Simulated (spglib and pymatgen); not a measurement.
The cell below is in an arbitrary setting: basis, origin, orientation and order of atoms are not standard.

```
ErNiC2
1.0
   -3.19762     1.18353    -0.88781
    0.98255     3.43503     1.04038
    3.10852    -4.90584    -3.75346
C Er Ni
2 1 1
Direct
  0.85510   0.97629   0.08832
  0.16186   0.58981   0.39508
  0.80824   0.28305   0.54146
  0.69843   0.28305   0.93165
```

### Question
Find the space group, the conventional cell and the occupied Wyckoff positions.

### Answer
Orthorhombic, point group mm2, Pearson symbol oS8; the primitive cell holds 4 atoms. Sites, in one of the equivalent choices of origin:

Space group Amm2 (No. 38); a = 3.5233 Å, b = 4.4703 Å, c = 5.9502 Å, α = 90.00°, β = 90.00°, γ = 90.00°

```json
[
 {"atom": "Er", "site": "2a", "symmetry": "mm2", "x": "0.0000", "y": "0.0000", "z": "0.0029"},
 {"atom": "Ni", "site": "2b", "symmetry": "mm2", "x": "0.5000", "y": "0.5000", "z": "0.1127"},
 {"atom": "C", "site": "4e", "symmetry": "m..", "x": "0.5000", "y": "0.1534", "z": "0.3027"}
]
```

The structure is the DFT-relaxed one (GGA, GGA+U or r2SCAN) of Materials Project entry mp-11723. Worked out with spglib and pymatgen to 0.01 Å.
